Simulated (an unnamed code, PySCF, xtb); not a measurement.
Dissociation curve of SMILES CO (CH4O). The C1–H6 bond (C1 also carries H, H, O; H6 carries nothing else) is stretched with both fragments frozen at the PBE0/def2-TZVP optimised geometry.

RKS-B3LYP/6-311+G** = restricted B3LYP/6-311+G**, spherical d (PySCF); RKS-M06-2X/6-31G* = restricted M06-2X/6-31G*, spherical d in PySCF; GFN1-xTB (xtb); MRCISD+Q = FIC MRCISD+Q on CASSCF(2,2)/cc-pVDZ, frozen core in the unnamed code.

Energies relative to the lowest point of each curve near equilibrium, in eV; the last columns give the difference from MRCISD+Q:

```tsv
R / Å	RKS-B3LYP/6-311+G**	RKS-M06-2X/6-31G*	GFN1-xTB	MRCISD+Q	RKS-B3LYP/6-311+G** − MRCISD+Q	RKS-M06-2X/6-31G* − MRCISD+Q	GFN1-xTB − MRCISD+Q
0.81	2.364	2.495	2.557	2.702	-0.338	-0.206	-0.145
0.87	1.273	1.344	1.354	1.490	-0.216	-0.146	-0.136
0.93	0.592	0.626	0.623	0.720	-0.128	-0.094	-0.097
0.98	0.253	0.268	0.267	0.327	-0.074	-0.058	-0.060
1.01	0.127	0.135	0.135	0.175	-0.048	-0.040	-0.040
1.06	0.017	0.018	0.020	0.032	-0.015	-0.014	-0.012
1.09	0.000	0.000	0.000	0.000	0.000	0.000	0.000
1.12	0.013	0.013	0.010	0.001	0.012	0.012	0.009
1.16	0.069	0.071	0.062	0.044	0.025	0.027	0.017
1.19	0.135	0.139	0.124	0.103	0.032	0.036	0.021
1.26	0.347	0.360	0.328	0.304	0.044	0.057	0.024
1.37	0.788	0.821	0.763	0.734	0.054	0.087	0.029
1.47	1.243	1.298	1.223	1.181	0.062	0.117	0.042
1.64	2.038	2.138	2.038	1.951	0.087	0.187	0.087
1.80	2.747	2.895	2.777	2.610	0.137	0.285	0.167
1.98	3.461	3.677	3.533	3.232	0.230	0.446	0.301
2.20	4.203	4.517	4.314	3.805	0.399	0.713	0.509
2.39	4.735	5.141	4.855	4.149	0.586	0.992	0.706
2.65	5.322	5.854	5.415	4.444	0.878	1.411	0.971
2.94	5.819	6.490	5.838	4.613	1.206	1.878	1.225
3.29	6.251	7.081	6.147	4.701	1.550	2.380	1.446
3.80	6.653	7.665	—	4.742	1.911	2.923	—
```

RKS-B3LYP/6-311+G** is furthest from MRCISD+Q at 3.80 (1.911 eV, above); its mean absolute difference over the points is 0.365 eV.

RKS-M06-2X/6-31G* is furthest from MRCISD+Q at 3.80 (2.923 eV, above); its mean absolute difference over the points is 0.550 eV.

GFN1-xTB is furthest from MRCISD+Q at 3.29 (1.446 eV, above); its mean absolute difference over the points is 0.288 eV.

A dash means that the run gave no value there, or that the column was ended at a point which the program doubted or which failed a test of continuity chosen for this set; such a test can also cut sound points.

The restricted form behind RKS-B3LYP/6-311+G**, RKS-M06-2X/6-31G* keeps the bonding electrons paired and can't separate into open-shell fragments.
